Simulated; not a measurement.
We look at the energy of the reaction as written. Reaction: S (Fddd) + Se (P3₁21) + V (bcc) → cell A. The sign is products less reactants.

Cell A: a sheet of composition VSeS, 3 atoms, hexagonal cell of 3.22 Å (9.0 Å²), symmetry P3m1 within 0.02 Å, 3.1 Å thick under 16 Å of vacuum, in-plane vectors relaxed; planes from bottom to top: Se | V | S, its two faces unlike (dipole correction applied); a model cell; partly filled levels (a metallic host or states in the gap) with PBE; spin state with PBE: net moment 0.9 μB a cell, k-point mesh 12×12×1.
```
VSSe
1.0
    3.21885     0.00000     0.00000
   -1.60943     2.78761     0.00000
    0.00000     0.00000    19.07629
V S Se
1 1 1
Cartesian
  0.00000   1.85840   9.65481
  1.60943   0.92920  11.07825
  1.60943   0.92920   7.99197
```

Reference: S (Fddd), 32 atoms in the cell, k-point mesh 4×4×4 on the run's own vectors. Conventional cell: a = 10.321 Å, b = 12.692 Å, c = 24.375 Å, α = β = γ = 90.00°.

Reference: Se (P3₁21), 3 atoms in the cell, k-point mesh 12×12×8 on the run's own vectors. Conventional cell: a = b = 4.066 Å, c = 5.131 Å, α = β = 90.00°, γ = 120.00°.

Reference: V (bcc, Im-3m), 1 atom in the cell; spin state with PBE: no moments, k-point mesh 28×28×28 on the run's own vectors. Conventional cell: a = b = c = 2.9523 Å, α = β = γ = 90.00°.

Computed with an electronic-structure code (plane waves, PAW), the program's default PAW set, cutoff 420 eV, 500 eV for r2SCAN. The structures are at rest with PBE+D3(BJ); other levels are single points on them. Neutral cells; Fermi-Dirac smearing of at most 0.10 eV in the solids, energies taken to zero width. The lattices are those relaxed with PBE+D3(BJ), so at other levels the solids can be strained, which adds to the spread. Larger cells are relaxed from a start prepared with the learned potential CHGNet, on a coarser mesh till forces fall under 0.03 eV/Å, which some starts already meet. A dispersion term (D3(BJ), or D4 for r2SCAN) was computed beside these levels and is taken off wherever the name lacks it. The PAW files were made for PBE and serve at the other functionals too. Space groups of crystals are read within 0.01 Å. No zero-point or thermal terms. No structure search was made; lower ones may exist. No Hubbard U is applied. Spin states are those reached from the starting moments, not proven ground states. Cell A has symmetry P3m1 within 0.02 Å and got no random move, so less symmetric positions, which may lie lower, weren't tried.

Problem. Give the value at the level r2SCAN.

Solution. -2.80 eV, for S (Fddd) + Se (P3₁21) + V (bcc) → cell A.

Problem. How does the value move with the functional?

Solution. 
| Functional | value (eV) | less r2SCAN |
|---|---|---|
| PBE | -2.47 | 0.33 |
| PBE+D3(BJ) | -2.10 | 0.70 |
| r2SCAN+D4 | -2.71 | 0.09 |

The levels shown span 0.70 eV, from r2SCAN (-2.80) to PBE+D3(BJ) (-2.10).

The program is a quantum-chemistry and plane-wave code.
